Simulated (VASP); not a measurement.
# VSe2: structure and properties in VASP, part 2 of 14

Aim: relax VSe2, then compute properties on the relaxed cell. The start is a computed cell from the Materials Project.

VASP 6.6.1, plane waves and PAW; the level of theory is named at each step.

Still holding for the runs below: The k-mesh is coarse for a metal.

So far, largest spin moment in the PAW sphere (μB): step 2 (magnetic order: ferromagnetic) 1.42.

### Step 3. Magnetic order: antiferromagnetic, q = (0, 0, 1/2)

This step: PBEsol, DFT+U (V d 5 eV), spin-polarised from an antiferromagnetic start; plane waves and PAW (V_sv, Se) (VASP 6.6.1).

System of this step: VSe2. Symmetry: P-3m1, No. 164, trigonal system. Conventional cell: a = 3.426 Å, b = 3.426 Å, c = 6.350 Å, α = 90.00°, β = 90.00°, γ = 120.00°. Nearest to V lie 6 Se at 2.50 Å. Nearest to Se lie 3 V at 2.50 Å. Farther neighbours and most contacts between anions are not listed.

Next, a pattern with opposite moments, which needs a doubled cell; q is given in the reciprocal vectors of the primitive cell.

Contents of INCAR:

```
SYSTEM = VSe2
PREC = Accurate
ENCUT = 400
EDIFF = 1E-06
NELM = 100
ISMEAR = 0
SIGMA = 0.05
LREAL = .FALSE.
ALGO = Normal
GGA = PS
NBANDS = 34
ISPIN = 2
MAGMOM = 2 -2 0 0 0 0
LDAU = .TRUE.
LDAUTYPE = 2
LDAUL = 2 -1
LDAUU = 5 0
LDAUJ = 0 0
LDAUPRINT = 1
LASPH = .TRUE.
LMAXMIX = 4
LORBIT = 11
LWAVE = .FALSE.
LCHARG = .FALSE.
KPAR = 8
ISIF = 2
```

Contents of POSCAR:

```
VSe2
1.0
    3.4263092216      0.0000000000      0.0000000000
   -1.7131546108      2.9672708271      0.0000000000
    0.0000000000      0.0000000000     12.6994155400
V Se
2 4
Direct
    0.0000000000      0.0000000000      0.0000000000
    0.0000000000      0.0000000000      0.5000000000
    0.6666666700      0.3333333300      0.3793645300
    0.6666666700      0.3333333300      0.8793645300
    0.3333333300      0.6666666700      0.1206354700
    0.3333333300      0.6666666700      0.6206354700
```

Contents of KPOINTS:

```
Automatic mesh
0
Gamma
8 8 2
0 0 0
```

The projector-augmented-wave data sets are V_sv and Se (PBE family, release 64).

Run with:

```console
$ mpirun -np 8 vasp_std
```

The program printed:

```text
[banner, memory and clock lines left out]
running    8 mpi-ranks, on    1 nodes
 distrk:  each k-point on    1 cores,    8 groups
 distr:  one band on    1 cores,    1 groups

 POSCAR found type information on POSCAR V Se
 POSCAR found :  2 types and       6 ions
 [... a notice as in an earlier step ...]

 [... a notice as in an earlier step ...]

 LDA part: xc-table for (Slater+PW92), standard interpolation
 POSCAR, INCAR and KPOINTS ok, starting setup
 FFT: planning ... GRIDC
 FFT: planning ... GRID_SOFT
 FFT: planning ... GRID
 WAVECAR not read
 entering main loop
       N       E                     dE             d eps       ncg     rms          rms(c)
DAV:   1     0.430891708495E+03    0.43089E+03   -0.22086E+04  3144   0.115E+03
DAV:   2     0.307231490113E+00   -0.43058E+03   -0.41237E+03  3110   0.348E+02
DAV:   3    -0.354171868630E+02   -0.35724E+02   -0.34354E+02  3526   0.897E+01
DAV:   4    -0.363677504276E+02   -0.95056E+00   -0.94689E+00  3248   0.135E+01
DAV:   5    -0.363787439099E+02   -0.10993E-01   -0.10986E-01  3262   0.167E+00    0.298E+01
DAV:   6    -0.384607647423E+02   -0.20820E+01   -0.63650E+01  3260   0.624E+01    0.363E+01
DAV:   7    -0.312921781017E+02    0.71686E+01   -0.76434E+01  3258   0.717E+01    0.139E+01
DAV:   8    -0.299085508901E+02    0.13836E+01   -0.84712E+00  2978   0.154E+01    0.697E+00
DAV:   9    -0.297424296708E+02    0.16612E+00   -0.18761E+00  2956   0.726E+00    0.273E+00
DAV:  10    -0.298929109648E+02   -0.15048E+00   -0.45423E-01  2850   0.370E+00    0.162E+00
DAV:  11    -0.299795583788E+02   -0.86647E-01   -0.86270E-02  3022   0.226E+00    0.942E-01
DAV:  12    -0.300091439585E+02   -0.29586E-01   -0.26620E-02  3098   0.999E-01    0.685E-01
DAV:  13    -0.300265209620E+02   -0.17377E-01   -0.12826E-02  2994   0.817E-01    0.444E-01
DAV:  14    -0.300356194212E+02   -0.90985E-02   -0.93605E-03  2824   0.579E-01    0.273E-01
DAV:  15    -0.300385456877E+02   -0.29263E-02   -0.38151E-03  3104   0.465E-01    0.111E-01
DAV:  16    -0.300392742054E+02   -0.72852E-03   -0.11369E-03  3056   0.228E-01    0.104E-01
DAV:  17    -0.300393836914E+02   -0.10949E-03   -0.23561E-04  2862   0.144E-01    0.626E-02
DAV:  18    -0.300393634978E+02    0.20194E-04   -0.82828E-05  2950   0.668E-02    0.327E-02
DAV:  19    -0.300393565604E+02    0.69374E-05   -0.35007E-05  3130   0.435E-02    0.122E-02
DAV:  20    -0.300393578282E+02   -0.12678E-05   -0.63030E-06  2536   0.157E-02    0.779E-03
DAV:  21    -0.300393581490E+02   -0.32081E-06   -0.13602E-06  1848   0.763E-03
   1 F= -.30039358E+02 E0= -.30038005E+02  d E =-.270605E-02  mag=    -0.0000
```

Elapsed: 20 s, on 8 MPI ranks of Intel Xeon 6975P-C (Granite Rapids), shared host; peak memory 2.7 GiB; 2.6 min of CPU time.

OUTCAR, selected parts (step 3):

```text
  LATTYP: Found a hexagonal cell.
 ALAT       =     3.4263092216
 C/A-ratio  =     3.7064417479

The static configuration has the point symmetry D_3d.

 Found     20 irreducible k-points:

   k-points           NKPTS =     20   k-points in BZ     NKDIM =     20   number of bands    NBANDS=     34

   dimension x,y,z NGX =    24 NGY =   24 NGZ =   84
   dimension x,y,z NGXF=    48 NGYF=   48 NGZF=  168

   ENCUT  =  400.0 eV  29.40 Ry    5.42 a.u.   5.59  5.59 20.71*2*pi/ulx,y,z

   NELECT =      50.0000    total number of electrons

atom =   1  type =  1  l = 2

 onsite density matrix

spin component  1

  0.2540 -0.0000  0.0000 -0.0955  0.0000
 -0.0000  0.3815  0.0000  0.0000 -0.0955
  0.0000  0.0000  0.8744 -0.0000 -0.0000
 -0.0955  0.0000 -0.0000  0.3815  0.0000
  0.0000 -0.0955 -0.0000  0.0000  0.2540

spin component  2

  0.1447  0.0000 -0.0000 -0.0959  0.0000
  0.0000  0.2064  0.0000  0.0000 -0.0959
 -0.0000  0.0000  0.0445 -0.0000 -0.0000
 -0.0959  0.0000 -0.0000  0.2064  0.0000
  0.0000 -0.0959 -0.0000  0.0000  0.1447

 occupancies and eigenvectors

  o =  0.0445  v =  0.0000  0.0000  0.0000  0.0000  0.0000  0.0000  0.0000  1.0000  0.0000  0.0000      0.0000  0.0000  0.0000  0.0000  0.0000  0.0000  0.0000  0.0000  0.0000  0.0000
  o =  0.0748  v =  0.0000  0.0000  0.0000  0.0000  0.0000  0.0000 -0.5889  0.0000  0.0000 -0.8082      0.0000  0.0000  0.0000  0.0000  0.0000  0.0000  0.0000  0.0000  0.0000  0.0000
  o =  0.0748  v =  0.0000  0.0000  0.0000  0.0000  0.0000 -0.8082 -0.0000  0.0000 -0.5889 -0.0000      0.0000  0.0000  0.0000  0.0000  0.0000  0.0000  0.0000  0.0000  0.0000  0.0000
  o =  0.2029  v =  0.0000 -0.4715 -0.0000  0.0000 -0.8819  0.0000  0.0000  0.0000  0.0000  0.0000      0.0000  0.0000  0.0000  0.0000  0.0000  0.0000  0.0000  0.0000  0.0000  0.0000
  o =  0.2029  v =  0.8819  0.0000  0.0000  0.4715  0.0000  0.0000  0.0000  0.0000  0.0000  0.0000      0.0000  0.0000  0.0000  0.0000  0.0000  0.0000  0.0000  0.0000  0.0000  0.0000
  o =  0.2763  v =  0.0000  0.0000  0.0000  0.0000  0.0000  0.0000 -0.8082 -0.0000 -0.0000  0.5889      0.0000  0.0000  0.0000  0.0000  0.0000  0.0000  0.0000  0.0000  0.0000  0.0000
  o =  0.2763  v =  0.0000  0.0000  0.0000  0.0000  0.0000 -0.5889 -0.0000 -0.0000  0.8082  0.0000      0.0000  0.0000  0.0000  0.0000  0.0000  0.0000  0.0000  0.0000  0.0000  0.0000
  o =  0.4326  v = -0.0000 -0.8819  0.0000  0.0000  0.4715  0.0000  0.0000  0.0000  0.0000  0.0000      0.0000  0.0000  0.0000  0.0000  0.0000  0.0000  0.0000  0.0000  0.0000  0.0000
  o =  0.4326  v =  0.4715 -0.0000  0.0000 -0.8819  0.0000  0.0000  0.0000  0.0000  0.0000  0.0000      0.0000  0.0000  0.0000  0.0000  0.0000  0.0000  0.0000  0.0000  0.0000  0.0000
  o =  0.8744  v = -0.0000 -0.0000 -1.0000  0.0000  0.0000  0.0000  0.0000  0.0000  0.0000  0.0000      0.0000  0.0000  0.0000  0.0000  0.0000  0.0000  0.0000  0.0000  0.0000  0.0000

atom =   2  type =  1  l = 2

 onsite density matrix

spin component  1

spin component  2

  0.2540 -0.0000  0.0000 -0.0955  0.0000
 -0.0000  0.3815  0.0000 -0.0000 -0.0955
  0.0000  0.0000  0.8744 -0.0000 -0.0000
 -0.0955 -0.0000 -0.0000  0.3815  0.0000
  0.0000 -0.0955 -0.0000  0.0000  0.2540

 occupancies and eigenvectors

  o =  0.0445  v = -0.0000 -0.0000 -1.0000 -0.0000 -0.0000  0.0000  0.0000  0.0000  0.0000  0.0000      0.0000  0.0000  0.0000  0.0000  0.0000  0.0000  0.0000  0.0000  0.0000  0.0000
  o =  0.0748  v = -0.0000  0.5889 -0.0000 -0.0000  0.8082  0.0000  0.0000  0.0000  0.0000  0.0000      0.0000  0.0000  0.0000  0.0000  0.0000  0.0000  0.0000  0.0000  0.0000  0.0000
  o =  0.0748  v = -0.8082 -0.0000  0.0000 -0.5889 -0.0000  0.0000  0.0000  0.0000  0.0000  0.0000      0.0000  0.0000  0.0000  0.0000  0.0000  0.0000  0.0000  0.0000  0.0000  0.0000
  o =  0.2029  v =  0.0000  0.0000  0.0000  0.0000  0.0000  0.0000 -0.4715 -0.0000  0.0000 -0.8819      0.0000  0.0000  0.0000  0.0000  0.0000  0.0000  0.0000  0.0000  0.0000  0.0000
  o =  0.2029  v =  0.0000  0.0000  0.0000  0.0000  0.0000  0.8819  0.0000  0.0000  0.4715  0.0000      0.0000  0.0000  0.0000  0.0000  0.0000  0.0000  0.0000  0.0000  0.0000  0.0000
  o =  0.2763  v =  0.0000 -0.8082 -0.0000 -0.0000  0.5889  0.0000  0.0000  0.0000  0.0000  0.0000      0.0000  0.0000  0.0000  0.0000  0.0000  0.0000  0.0000  0.0000  0.0000  0.0000
  o =  0.2763  v =  0.5889  0.0000 -0.0000 -0.8082 -0.0000  0.0000  0.0000  0.0000  0.0000  0.0000      0.0000  0.0000  0.0000  0.0000  0.0000  0.0000  0.0000  0.0000  0.0000  0.0000
  o =  0.4326  v =  0.0000  0.0000  0.0000  0.0000  0.0000 -0.0000 -0.8819  0.0000  0.0000  0.4715      0.0000  0.0000  0.0000  0.0000  0.0000  0.0000  0.0000  0.0000  0.0000  0.0000
  o =  0.4326  v =  0.0000  0.0000  0.0000  0.0000  0.0000 -0.4715  0.0000 -0.0000  0.8819 -0.0000      0.0000  0.0000  0.0000  0.0000  0.0000  0.0000  0.0000  0.0000  0.0000  0.0000
  o =  0.8744  v =  0.0000  0.0000  0.0000  0.0000  0.0000 -0.0000 -0.0000 -1.0000 -0.0000  0.0000      0.0000  0.0000  0.0000  0.0000  0.0000  0.0000  0.0000  0.0000  0.0000  0.0000

 E-fermi :   4.8376

 spin component 1
 k-point     1 :       0.0000    0.0000    0.0000
  band No.  band energies     occupation
    ...
     19       2.5819      1.00000
     20       2.6061      1.00000
     21       4.1480      1.00000
     22       4.4489      1.00000
     23       4.4489      1.00000
     24       5.1204      0.00000
     25       5.1204      0.00000
     26       5.3394      0.00000
     27       5.3394      0.00000
     28       6.0789      0.00000
    ...

 k-point     2 :       0.1250    0.0000    0.0000
  band No.  band energies     occupation
    ...
     21       3.6779      1.00000
     22       3.7711      1.00000
     23       4.0329      1.00000
     24       4.2712      1.00000
     25       4.5486      1.00000
     26       5.1581      0.00000
     27       5.6102      0.00000
     28       6.1784      0.00000
     29       6.5475      0.00000
     30       6.7480      0.00000
    ...

 k-point     3 :       0.2500    0.0000    0.0000
  band No.  band energies     occupation
    ...
     21       2.9099      1.00000
     22       3.0929      1.00000
     23       3.5720      1.00000
     24       3.6820      1.00000
     25       3.8459      1.00000
     26       4.9921      0.00001
     27       5.6259      0.00000
     28       5.8227      0.00000
     29       6.2546      0.00000
     30       6.7963      0.00000
    ...

 k-point     4 :       0.3750    0.0000    0.0000
  band No.  band energies     occupation
    ...
     21       2.5294      1.00000
     22       2.6587      1.00000
     23       2.9796      1.00000
     24       3.3854      1.00000
     25       3.5196      1.00000
     26       4.8577      0.28481
     27       5.3039      0.00000
     28       5.5519      0.00000
     29       6.7223      0.00000
     30       6.7608      0.00000
    ...

  Total        2.0598216      2.0598216      0.5196973      0.0000000      0.0000000      0.0000000
  in kB       25.5606984     25.5606984      6.4490180      0.0000000      0.0000000      0.0000000
  external PRESSURE =      19.1901383 kB  Pullay stress =       0.0000000 kB

  energy-cutoff  :      400.00
  volume of cell :      129.11
      direct lattice vectors                 reciprocal lattice vectors
     3.426309222  0.000000000  0.000000000     0.291859238  0.168505010  0.000000000
    -1.713154611  2.967270827  0.000000000     0.000000000  0.337010020  0.000000000
     0.000000000  0.000000000 12.699415540     0.000000000  0.000000000  0.078743781

 POSITION                                       TOTAL-FORCE (eV/Angst)
 -----------------------------------------------------------------------------------
      0.00000      0.00000      0.00000         0.000000     -0.000000      0.000000
      0.00000      0.00000      6.34971         0.000000     -0.000000      0.000000
      1.71315      0.98909      4.81771         0.000000      0.000000     -0.163637
      1.71315      0.98909     11.16742         0.000000      0.000000     -0.163637
     -0.00000      1.97818      1.53200        -0.000000      0.000000      0.163637
     -0.00000      1.97818      7.88171        -0.000000     -0.000000      0.163637
 -----------------------------------------------------------------------------------
    total drift:                                0.000000      0.000000      0.000000

  FREE ENERGIE OF THE ION-ELECTRON SYSTEM (eV)
  ---------------------------------------------------
  free  energy   TOTEN  =       -30.0393581490 eV

  energy  without entropy=      -30.0366520999  energy(sigma->0) =      -30.03800512

 total charge
# of ion       s       p       d       tot
------------------------------------------
    1        2.256   6.230   2.867  11.353
    2        2.256   6.230   2.867  11.353
    3        1.477   2.349   0.041   3.868
    4        1.477   2.349   0.041   3.868
    5        1.477   2.349   0.041   3.868
    6        1.477   2.349   0.041   3.868
--------------------------------------------------
tot         10.422  21.857   5.897  38.176

 magnetization (x)
# of ion       s       p       d       tot
------------------------------------------
    1        0.019   0.010   1.393   1.422
    2       -0.019  -0.010  -1.393  -1.422
    3        0.004   0.159  -0.005   0.159
    4       -0.004  -0.159   0.005  -0.159
    5       -0.004  -0.159   0.005  -0.159
    6        0.004   0.159  -0.005   0.159
--------------------------------------------------
tot          0.000   0.000   0.000   0.000

[... 1 part as in an earlier step ...]

[... 6 further parts left out ...]
```

Numbers from this step:

| Quantity | Value |
| --- | --- |
| electrons | 50 |
| bands | 34 |
| irreducible k-points | 20 |
| free energy (TOTEN) | -30.04 eV |
| energy at zero smearing | -30.04 eV |
| Fermi energy | 4.838 eV |
| pressure | 1.919 GPa |

Spin moment in the PAW sphere by atom:

| atom | spin moment in the PAW sphere (μB) |
| --- | --- |
| V1 | 1.42 |
| V2 | -1.42 |
| Se3 | 0.16 |
| Se4 | -0.16 |
| Se5 | -0.16 |
| Se6 | 0.16 |

Force by atom:

| atom | x (eV/Å) | y (eV/Å) | z (eV/Å) | size |
| --- | --- | --- | --- | --- |
| V1 | 0.000 | 0.000 | 0.000 | 0.000 |
| V2 | 0.000 | 0.000 | 0.000 | 0.000 |
| Se3 | 0.000 | 0.000 | -0.164 | 0.164 |
| Se4 | 0.000 | 0.000 | -0.164 | 0.164 |
| Se5 | 0.000 | 0.000 | 0.164 | 0.164 |
| Se6 | 0.000 | 0.000 | 0.164 | 0.164 |

The energy lies +0.5 meV an atom from the first pattern. The run ends antiferromagnetic with a largest moment of 1.42 μB, and the mesh shows no gap.

(Continued in part 3 of 14.)

[Lines on the potential files, build, host, timing and source positions are cut from VASP's logs without a mark.]

[Logs are printed without paths, hosts, clocks, repeated set-up lines and the standing remarks that a program may print on its own settings, such as how far it seeks lower states.]

[Hosts, paths, dates, database ids (printed as entryN), source tags and the programs' standing remarks are cut or masked in the printed files.]

[A measured line is paired with the nearest computed mode of its activity, which favours agreement.]

[In band tables of VASP the shares of atoms and orbitals are scaled to a sum of 1 inside the atoms' spheres.]
